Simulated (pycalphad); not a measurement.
## Effect of Ti content in Mo-Ti

All values are pycalphad results on the COST 507 light-alloy database (1999) (1 atm), not direct measurements. The data set is of 1999 and partly superseded. Phase fractions are per mole of atoms. Diffusion is slow at the low end, where real alloys seldom reach equilibrium.

| alloy | liquidus (°C) | first solid | solidus (°C) | phases at 427 °C |
|---|---|---|---|---|
| Mo-0.33Ti (at.%) | 2621 | bcc | 2619 | bcc 1.00 |
| Mo-0.44Ti (at.%) | 2620 | bcc | 2618 | bcc 1.00 |
| Mo-0.66Ti (at.%) | 2618 | bcc | 2616 | bcc 1.00 |
| Mo-0.88Ti (at.%) | 2617 | bcc | 2613 | bcc 1.00 |
| Mo-1.76Ti (at.%) | 2611 | bcc | 2603 | bcc 1.00 |
